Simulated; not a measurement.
# Ge(111) slab, H on both faces (72 atoms): a short ab initio trajectory

How do the atoms of Ge(111) slab, H on both faces (72 atoms) move, and what local order do they keep?

Method: Kohn-Sham DFT, PBE, PAW (set soft_2), plane waves.

## 1. Starting point

The cell holds 72 atoms: 54 Ge and 18 H. Its edges and angles: a = 12.002 Å, b = 12.002 Å, c = 22.410 Å, α = 90.0°, β = 90.0°, γ = 120.0°. It derives from Ge (diamond-structure). Diamond-structure Ge (a = 5.658 Å), (111) slab of 6 atomic planes, 3 x 3 surface cells, H on the broken bonds of both faces, 12 Å of vacuum; displaced by a Gaussian of 0.02 Å. Regions: slab, 54 atoms (54 Ge); hydrogen, 18 atoms (18 H). Vacuum lies along c.

What the set-up can't give: Only the Γ point is sampled, in a cell whose shortest periodic width is 10 Å.

## 2. Single point at the start

The forces at the start show how far the geometry lies from a minimum of this functional.

The input, input.yaml:

```yaml
crystal:
  lattice:
    - [12.00243, 0.0, 0.0]
    - [-6.00122, 10.39441, 0.0]
    - [0.0, 0.0, 22.40996]
  atoms:
    - { symbol: Ge, position: [0.44325, 0.88723, 0.37064] }
    - { symbol: Ge, position: [0.00257, 0.66884, 0.3368] }
    - { symbol: Ge, position: [0.22026, 0.77599, 0.5192] }
    - { symbol: Ge, position: [0.44486, 0.8872, 0.48185] }
    [... 62 atom lines left out ...]
    - { symbol: H, position: [0.33468, 0.99769, 0.26736] }
    - { symbol: H, position: [0.66819, 0.3335, 0.73327] }
    - { symbol: H, position: [0.66619, 0.33262, 0.26796] }
    - { symbol: H, position: [0.00141, 0.66836, 0.73147] }
    - { symbol: H, position: [0.66696, 0.00287, 0.26744] }
    - { symbol: H, position: [0.99988, 0.33237, 0.73127] }
kpoints:
  mp_grid: { grid: [1, 1, 1] }
hamiltonian:
  xc: pbe
scf:
  occupations: { method: fixed }
output:
  forces: true
```

Command:

```sh
$ dft run input.yaml --threads 4 --pin off --max-ram 8192MiB --backend cpu --events-out ev --progress --plain --runs-dir out
```

It took 37 s on 4 threads of Arm Neoverse V1, shared host; peak memory 3.4 GiB.

The run gave:

| Property | Result |
| --- | --- |
| free energy | -232199.1115 eV |
| free energy per atom | -3224.9877 eV/atom |
| SCF cycles | 11 |
| r.m.s. force component | 0.359 eV/Å |
| longest force | 1.987 eV/Å |
| Fermi energy | 1.486 eV |

The r.m.s. force component of 0.36 eV/Å sets the starting point.

Length of the force by element:

```
element  coordination  atoms  mean length of the force (eV/Å)  spread   least  most
     Ge           all     54                            0.561   0.306   0.106  1.99
      H           all     18                            0.446   0.350  0.0203  1.61
```

## 3. Dynamics started at 600 K

Without a thermostat the total energy must stay constant, which tests forces and time step. The time step is 0.5 fs, short enough for the stretching of bonds to hydrogen.

input.yaml, as its differences from that of step 2:

```diff
@@ -15 +15,8 @@
   forces: true
+md:
+  timestep: 0.5
+  n_steps: 108
+  ensemble: nve
+  temperature: 600
+  initial_velocities: maxwell_boltzmann
+  seed: 4648
```

Elapsed: 38 min, on 4 threads; peak memory 3.7 GiB; 2.4 h of CPU time.

The program notes that it switched symmetry off.

The trajectory, sampled:

```
time (fs)  T (K)  potential (meV/atom)  conserved (meV/atom)
      0.0    600                   0.0                  0.00
      3.5    560                   5.1                  0.02
      7.0    508                  11.8                  0.02
     11.0    421                  22.8                  0.02
     14.5    378                  28.3                  0.02
     18.0    334                  33.9                  0.03
     21.5    329                  34.5                  0.02
     25.0    329                  34.6                  0.02
     29.0    324                  35.2                  0.02
     32.5    347                  32.2                  0.00
     36.0    317                  36.1                  0.03
     39.5    292                  39.3                  0.02
     43.0    265                  42.7                  0.03
     47.0    270                  42.1                  0.03
     50.5    305                  37.6                  0.01
     54.0    333                  34.1                  0.03
```

Mean square displacement from the first frame to the last: Ge 0.023 Å², H 0.11 Å².

The mean square displacement by time lag:

```
time lag (fs)  Ge (Å²)   H (Å²)
          0.5   3.4e-6   2.1e-4
          1.5   3.0e-5  0.00189
          2.5   8.3e-5  0.00513
          3.5   1.6e-4  0.00975
          4.5   2.6e-4   0.0155
          6.0   4.6e-4   0.0257
          7.0   6.2e-4   0.0331
          8.0   8.0e-4   0.0408
          9.0  0.00100   0.0486
         10.0  0.00122   0.0565
         11.5  0.00158   0.0686
         12.5  0.00185   0.0769
         13.5  0.00213   0.0858
         14.5  0.00243   0.0952
         15.5  0.00274    0.105
         17.0  0.00325    0.123
         18.0  0.00360    0.135
         19.0  0.00397    0.149
         20.0  0.00436    0.163
         21.0  0.00475    0.177
         22.5  0.00537    0.199
         23.5  0.00579    0.213
         24.5  0.00623    0.227
         25.5  0.00667    0.239
         27.0  0.00736    0.256
```

The drift taken off is the plain mean over atoms, not the centre of mass, so with hydrogen in the cell the heavy atoms' values at short lags are too large.

Over the second half of 54 fs the temperature averages 304 K with swings of 27 K r.m.s. The conserved energy stays within 0.04 meV/atom. From first frame to last H has the largest mean square displacement, 0.11 Å² at the end; the farthest move is 0.49 Å. The mean temperature of 304 K lies well off the 600 K of the input: without a thermostat, part of the starting kinetic energy flows into potential energy (about half from a start near a minimum). The run spans 0.05 ps, too short for its means to be equilibrium values.

## 4. Local order late in the run

The g(r) is a mean over the second half; what follows it is taken at the last frame.

Bonds before and after, by the cutoffs listed below:

```
 pair  bonds before  bonds after  mean before (Å)  mean after (Å)  spread before (Å)  spread after (Å)
Ge-Ge            99           99            2.450           2.447              0.026             0.051
 Ge-H            18           18            1.529           1.536              0.025             0.046
```

Mean of 15 frames; normalised to the volume that the atoms fill. g(r), total and by pair (bins of 0.2 Å):

```
r (Å)  total  Ge-Ge  Ge-H   H-H
 1.40   0.19   0.00  0.50  0.00
 1.60   1.62   0.00  4.32  0.00
 1.80   0.00   0.00  0.00  0.00
 2.00   0.00   0.00  0.00  0.00
 2.20   0.01   0.01  0.00  0.00
 2.40   3.29   5.85  0.00  0.00
 2.60   0.73   1.30  0.00  0.00
 2.80   0.01   0.00  0.04  0.00
 3.00   0.12   0.00  0.33  0.00
 3.20   0.56   0.00  1.46  0.20
 3.40   0.53   0.00  1.26  0.80
 3.60   0.22   0.02  0.20  2.16
 3.80   1.00   1.38  0.21  2.29
 4.00   3.17   4.89  0.52  3.58
 4.20   1.21   1.03  1.30  2.20
 4.40   0.62   0.09  1.28  1.35
 4.60   1.77   2.78  0.43  0.69
 4.80   1.11   1.83  0.20  0.06
 5.00   0.20   0.10  0.39  0.00
 5.20   0.42   0.00  1.13  0.00
 5.40   0.35   0.07  0.81  0.00
 5.60   0.61   1.01  0.11  0.00
 5.80   0.28   0.41  0.12  0.00
 6.00   0.68   0.87  0.52  0.03
 6.20   1.12   1.60  0.55  0.16
 6.40   0.43   0.28  0.68  0.23
 6.60   0.43   0.06  0.96  0.56
 6.80   1.21   1.56  0.70  1.07
```

Bonds by pair of elements; cutoffs follow the first minimum of g(r), held within bounds set by covalent radii, and pairs that aren't listed don't count as bonded:

```
pair A-B  cutoff (Å)  bonds  mean length (Å)  spread (Å)  shortest (Å)  B about A  A about B
   Ge-Ge        2.98     99             2.45       0.051          2.33       3.67       3.67
    Ge-H        1.89     18             1.54       0.046          1.47      0.333          1
```

How many atoms have how many bonded neighbours:

```
element  mean   1   4
     Ge     4   0  54
      H     1  18   0
```

Bond angles, per cent of each kind in bins of 5°:

```
angle (°)  Ge-Ge-Ge  Ge-Ge-H
    85–90       0.0      1.8
    90–95       0.0      0.0
   95–100       0.7     13.0
  100–105      10.7     16.7
  105–110      43.3     33.3
  110–115      35.6     14.8
  115–120       9.3     13.0
  120–125       0.4      7.4
```

Bond angles (no mean is given where the spread exceeds 20°):

```
   angle  count  mean (°)  spread (°)
Ge-Ge-Ge    270       110           4
 Ge-Ge-H     54       108         7.5
```

For some of the pairs, g(r) has its first main peak near 2.44 Å (Ge-Ge) and 1.55 Å (Ge-H). By these cutoffs all Ge atoms have 4 and all H atoms have 1 bonded neighbour. The Ge-Ge-Ge angle averages 110° with a spread of 4°.

## 5. Single point at the last frame

The last frame is solved again with fuller output, to read the electronic structure of a thermally displaced geometry.

The input, input.yaml:

```yaml
crystal:
  lattice:
    - [12.00243, 0.0, 0.0]
    - [-6.00122, 10.39441, 0.0]
    - [0.0, 0.0, 22.40996]
  atoms:
    - { symbol: Ge, position: [0.44111, 0.88878, 0.37235] }
    - { symbol: Ge, position: [0.00526, 0.6675, 0.33716] }
    - { symbol: Ge, position: [0.22115, 0.78784, 0.514] }
    - { symbol: Ge, position: [0.44379, 0.88777, 0.47751] }
    [... 62 atom lines left out ...]
    - { symbol: H, position: [0.36145, 0.01709, 0.26764] }
    - { symbol: H, position: [0.63894, 0.30535, 0.72855] }
    - { symbol: H, position: [0.68004, 0.3285, 0.2774] }
    - { symbol: H, position: [0.03073, 0.68362, 0.73622] }
    - { symbol: H, position: [0.67166, 0.99338, 0.26586] }
    - { symbol: H, position: [0.04457, 0.36275, 0.7266] }
kpoints:
  mp_grid: { grid: [1, 1, 1] }
hamiltonian:
  xc: pbe
scf:
  occupations: { method: fixed }
output:
  forces: true
  populations: intrinsic
  dos:
    method: { smearing: { sigma: 0.1 } }
    de: 0.1
    projected:
      site_lists:
        Ge: [Ge]
        H: [H]
        slab: [0, 1, 2, 3, 4, 5, 6, 7, 8, 9, 10, 11, 12, 13, 14, 15, 16, 17, 18, 19, 20, 21, 22, 23, 24, 25, 26, 27, 28, 29, 30, 31, 32, 33, 34, 35, 36, 37, 38, 39, 40, 41, 42, 43, 44, 45, 46, 47, 48, 49, 50, 51, 52, 53]
        hydrogen: [54, 55, 56, 57, 58, 59, 60, 61, 62, 63, 64, 65, 66, 67, 68, 69, 70, 71]
  eigenvalues: true
  write_density: true
  write_potential: true
  volumetric_format: npy
  elf: true
```

Run time: 61 s. Hardware: 4 threads; peak memory 3.5 GiB.

The program notes that the exchange-correlation potential is rough where the density is thin.

The run gave:

- free energy: -232196.6604 eV
- free energy per atom: -3224.9536 eV/atom
- SCF cycles: 11
- r.m.s. force component: 0.5054 eV/Å
- longest force: 2.002 eV/Å
- Fermi energy: 1.415 eV
- gap (highest filled to lowest empty level): 0.4204 eV
- potential in mid-vacuum, over the Fermi level: 4.243 eV
- potential 4.5 Å over the upper face: 4.238 eV
- potential 4.5 Å under the lower face: 4.248 eV

Length of the force by element:

```
element  coordination  atoms  mean length of the force (eV/Å)  spread   least  most
     Ge           all     54                            0.795   0.410  0.0946  2.00
      H           all     18                            0.715   0.391   0.123  1.54
```

Intrinsic-atomic-orbital charges by element:

```
element  coordination  atoms  mean charge (e)  spread    least     most
     Ge           all     54           0.0141  0.0252  -0.0211   0.0717
      H           all     18          -0.0422  0.0084  -0.0583  -0.0253
```

By region:

```
  region  atoms  mean length of the force (eV/Å)  net charge (e)
    slab     54                            0.795            0.76
hydrogen     18                            0.715           -0.76
```

Density of states as counts of states in windows of 1 eV (from the Fermi level), total and the larger projections:

```
from (eV)  to (eV)  total  slab  Ge p  Ge s  H s  hydrogen
      -14      -13    0.0   0.0   0.0   0.0  0.0       0.0
      -13      -12    2.1   2.0   0.1   1.9  0.1       0.1
      -12      -11   13.8  13.3   3.0  10.3  0.4       0.4
      -11      -10   16.2  15.3   3.8  11.5  0.8       0.8
      -10       -9   22.9  21.5   6.0  15.5  1.3       1.3
       -9       -8    3.0   2.6   0.7   1.8  0.4       0.4
       -8       -7   22.5  20.7   8.6  12.1  1.6       1.6
       -7       -6   13.3  11.5   5.1   6.4  1.7       1.7
       -6       -5   12.2  11.1   5.6   5.5  1.0       1.0
       -5       -4   22.4  19.3  18.3   0.9  2.9       2.9
       -4       -3   25.0  19.9  18.6   1.3  4.8       4.8
       -3       -2   32.1  30.2  29.8   0.4  1.7       1.7
       -2       -1   35.2  33.4  32.5   0.8  1.6       1.6
       -1        0   11.1  10.9  10.8   0.1  0.1       0.1
        0        1    9.2   8.9   5.0   3.9  0.2       0.2
        1        2   34.9  31.9  20.4  11.5  1.1       1.1
        2        3   25.1  19.8  14.1   5.6  1.4       1.4
        3        4   27.7  20.2  18.6   1.6  2.2       2.2
        4        5   51.2  28.4  25.1   3.3  4.7       4.7
```

With fixed occupations the program's Fermi level is the highest filled level.

Between -25 and -14 eV lie 540 more states.

The levels nearest the highest filled one (over half full), pooled over k-points and spins:

```
level less the highest filled one (eV)  occupation
                                -0.981           2
                                -0.938           2
                                -0.578           2
                                -0.566           2
                               -0.0625           2
                                     0           2
                                 0.420           0
                                 0.740           0
                                 0.789           0
                                 0.988           0
                                  1.04           0
                                  1.08           0
```

Planar average of the electrostatic potential energy along the normal, with the Fermi level as zero, after a running mean with a triangular window 4 Å wide at its base:

```
height (Å)  potential energy (eV)
       0.0                   4.24
       0.6                   4.25
       1.3                   4.25
       1.9                   4.25
       2.5                   4.25
       3.1                   4.25
       3.9                   4.20
       4.5                   3.99
       5.1                   3.53
       5.7                   2.41
       6.4                  -0.20
       7.0                  -2.83
       7.6                  -4.75
       8.2                  -4.99
       9.0                  -3.59
       9.6                  -2.84
      10.2                  -3.45
      10.8                  -4.65
      11.5                  -4.86
      12.1                  -3.74
      12.7                  -2.82
      13.3                  -3.24
      14.0                  -4.75
      14.6                  -4.97
      15.2                  -3.46
      15.8                  -0.90
      16.6                   1.94
      17.2                   3.29
      17.8                   3.89
      18.4                   4.14
      19.1                   4.22
      19.7                   4.23
      20.3                   4.24
      20.9                   4.24
      21.7                   4.24
      22.3                   4.24
```

Mean intrinsic-atomic-orbital charges: Ge +0.01, H -0.04 e. Charges this small depend on the projection, at times even in sign. By these charges the region 'slab' has given 0.76 e to 'hydrogen'; where the regions aren't neutral units, this includes their ionic charge. The largest share in the top eV of filled states is Ge p (98 % of the projected weight), and in the lowest eV of empty states Ge p (55 % of the projected weight). The potential stands 4.24 eV above the highest filled level over the upper face and 4.25 eV under the lower one, a reading of the ionisation potential at this level on the run's k-points.

## 6. What came out

```yaml
mean_temperature_second_half: 304.2 K
temperature_swing_second_half: 27.19 K
slope_of_the_conserved_energy_against_time_by_least_squares: 0.0524 meV/atom/ps
free_energy_per_atom: -3224.9536 eV/atom
r_m_s_force_component: 0.5054 eV/Å
spacing_of_highest_filled_and_lowest_empty_level: 0.4204 eV
potential_in_mid_vacuum_over_the_fermi_level: 4.243 eV
wall_time_of_the_3_dft_runs: 39 min
```

In words: Over the second half of 54 fs the temperature averages 304 K with swings of 27 K r.m.s. The conserved energy stays within 0.04 meV/atom. The mean temperature of 304 K lies well off the 600 K of the input: without a thermostat, part of the starting kinetic energy flows into potential energy (about half from a start near a minimum). The run spans 0.05 ps, too short for its means to be equilibrium values. Counting bonds as in the table, all Ge atoms have 4 and all H atoms have 1 bonded neighbour. Between filled and empty levels lie 0.420 eV at Γ alone; the mesh holds the band edges only if they fold onto it, so the gap at this level can be narrower or closed, and states at the surface or the caps may set it. The potential stands 4.24 eV above the highest filled level over the upper face and 4.25 eV under the lower one, a reading of the ionisation potential at this level on the run's k-points.

[Logs are printed without paths, hosts, clocks, repeated set-up lines and the standing remarks that a program may print on its own settings, such as how far it seeks lower states.]

[Hosts, paths, dates, database ids (printed as entryN), source tags and the programs' standing remarks are cut or masked in the printed files.]
